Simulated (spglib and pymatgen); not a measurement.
Space group Cmcm (No. 63); a = 9.137 Å, b = 10.298 Å, c = 9.105 Å, α = β = γ = 90.00°

```csv
atom,site,symmetry,x,y,z
Yb,4c,m2m,0.0000,0.1246,0.7500
Al,8g,..m,0.2777,0.1368,0.2500
Al,8g,..m,0.1514,0.3711,0.2500
Al,8f,m..,0.0000,0.1558,0.0993
Al,8f,m..,0.0000,0.6243,0.0463
Al,8e,2..,0.2254,0.0000,0.0000
Ru,8d,-1,0.2500,0.2500,0.0000
```

Task: How many optical modes are there at Γ, of which symmetry, and which show in IR and Raman spectra?

Result: Point group mmm, 26 atoms in the primitive cell, 78 modes. Γ = 10Ag + 9B1g + 6B2g + 8B3g + 8Au + 12B1u + 14B2u + 11B3u. Acoustic: B1u + B2u + B3u. IR active: 11B1u + 13B2u + 10B3u. Raman active: 10Ag + 9B1g + 6B2g + 8B3g. Silent: 8Au. (Labels as in phonopy's character tables, standard setting.)

Structure: Materials Project mp-1193161, relaxed with DFT. Analysis: spglib and pymatgen, 0.01 Å.
